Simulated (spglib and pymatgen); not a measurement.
Space group C2/m (No. 12); a = 14.287 Å, b = 3.959 Å, c = 7.078 Å, α = 90.00°, β = 118.97°, γ = 90.00°

| atom | site | symmetry | x | y | z |
|---|---|---|---|---|---|
| Ti | 2a | 2/m | 0.0000 | 0.0000 | 0.0000 |
| Cr | 4i | m | 0.2588 | 0.0000 | 0.2755 |
| Te | 4i | m | 0.1224 | 0.0000 | 0.4487 |
| Te | 4i | m | 0.3661 | 0.0000 | 0.0306 |

Q: List the strongest reflections for Cu Kα radiation (λ = 1.54184 Å).

A: Simulated powder pattern, Cu Kα, λ = 1.54184 Å (kinematic, ideal powder, no thermal factors, no anomalous dispersion; the 30 strongest lines at most, above 1 %, up to 2θ = 90°):

```json
[
 {"2θ (°)": "14.17", "d (Å)": "6.250", "I/Imax (%)": "8.3", "hkl": "(200)"},
 {"2θ (°)": "28.56", "d (Å)": "3.125", "I/Imax (%)": "26", "hkl": "(400)"},
 {"2θ (°)": "28.83", "d (Å)": "3.096", "I/Imax (%)": "32", "hkl": "(002)"},
 {"2θ (°)": "29.16", "d (Å)": "3.063", "I/Imax (%)": "50", "hkl": "(-4 0 2)"},
 {"2θ (°)": "29.46", "d (Å)": "3.032", "I/Imax (%)": "100", "hkl": "(111)"},
 {"2θ (°)": "29.62", "d (Å)": "3.016", "I/Imax (%)": "62", "hkl": "(-3 1 1)"},
 {"2θ (°)": "38.18", "d (Å)": "2.357", "I/Imax (%)": "15", "hkl": "(202)"},
 {"2θ (°)": "38.68", "d (Å)": "2.328", "I/Imax (%)": "21", "hkl": "(-6 0 2)"},
 {"2θ (°)": "38.73", "d (Å)": "2.325", "I/Imax (%)": "36", "hkl": "(311)"},
 {"2θ (°)": "38.98", "d (Å)": "2.311", "I/Imax (%)": "26", "hkl": "(-5 1 1)"},
 {"2θ (°)": "44.71", "d (Å)": "2.027", "I/Imax (%)": "56", "hkl": "(-3 1 3)"},
 {"2θ (°)": "45.84", "d (Å)": "1.980", "I/Imax (%)": "27", "hkl": "(020)"},
 {"2θ (°)": "50.56", "d (Å)": "1.805", "I/Imax (%)": "11", "hkl": "(402)"},
 {"2θ (°)": "51.05", "d (Å)": "1.789", "I/Imax (%)": "11", "hkl": "(511)"},
 {"2θ (°)": "51.35", "d (Å)": "1.779", "I/Imax (%)": "23", "hkl": "(-7 1 1)"},
 {"2θ (°)": "53.63", "d (Å)": "1.709", "I/Imax (%)": "9.6", "hkl": "(113)"},
 {"2θ (°)": "53.65", "d (Å)": "1.708", "I/Imax (%)": "8.8", "hkl": "(-2 0 4)"},
 {"2θ (°)": "54.21", "d (Å)": "1.692", "I/Imax (%)": "9.0", "hkl": "(-7 1 3)"},
 {"2θ (°)": "54.90", "d (Å)": "1.672", "I/Imax (%)": "8.7", "hkl": "(420)"},
 {"2θ (°)": "55.06", "d (Å)": "1.668", "I/Imax (%)": "10", "hkl": "(022)"},
 {"2θ (°)": "55.25", "d (Å)": "1.663", "I/Imax (%)": "16", "hkl": "(-4 2 2)"},
 {"2θ (°)": "59.13", "d (Å)": "1.562", "I/Imax (%)": "11", "hkl": "(800)"},
 {"2θ (°)": "61.13", "d (Å)": "1.516", "I/Imax (%)": "6.8", "hkl": "(222)"},
 {"2θ (°)": "61.49", "d (Å)": "1.508", "I/Imax (%)": "10", "hkl": "(-6 2 2)"},
 {"2θ (°)": "70.61", "d (Å)": "1.334", "I/Imax (%)": "7.7", "hkl": "(422)"},
 {"2θ (°)": "73.18", "d (Å)": "1.293", "I/Imax (%)": "6.8", "hkl": "(-2 2 4)"},
 {"2θ (°)": "76.59", "d (Å)": "1.244", "I/Imax (%)": "9.0", "hkl": "(513)"},
 {"2θ (°)": "77.56", "d (Å)": "1.231", "I/Imax (%)": "10", "hkl": "(-11 1 3)"},
 {"2θ (°)": "77.89", "d (Å)": "1.226", "I/Imax (%)": "9.4", "hkl": "(820)"},
 {"2θ (°)": "84.03", "d (Å)": "1.152", "I/Imax (%)": "8.6", "hkl": "(-3 3 3)"}
]
```

Coordinates from mp-1025207 of the Materials Project (computed, not measured). (spglib and pymatgen; tolerance 0.01 Å.)
